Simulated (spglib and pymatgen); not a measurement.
## CsLi$_{2}$Br$_{3}$ in Immm

Space group Immm (No. 71); a = 4.664 Å, b = 5.644 Å, c = 13.226 Å, α = β = γ = 90.00°

| atom | site | symmetry | x | y | z |
|---|---|---|---|---|---|
| Cs | 2b | mmm | 0.5000 | 0.0000 | 0.0000 |
| Li | 4j | mm2 | 0.0000 | 0.5000 | 0.1913 |
| Br | 4i | mm2 | 0.0000 | 0.0000 | 0.2209 |
| Br | 2d | mmm | 0.0000 | 0.5000 | 0.0000 |

How many optical modes are there at Γ, of which symmetry, and which show in IR and Raman spectra?

Point group mmm, 6 atoms in the primitive cell, 18 modes. Γ = 2Ag + 2B2g + 2B3g + 4B1u + 4B2u + 4B3u. Acoustic: B1u + B2u + B3u. IR active: 3B1u + 3B2u + 3B3u. Raman active: 2Ag + 2B2g + 2B3g. Silent: none. (Labels as in phonopy's character tables, standard setting.)

Structure: Materials Project mp-606680, relaxed with DFT. Worked out with spglib and pymatgen to 0.01 Å.
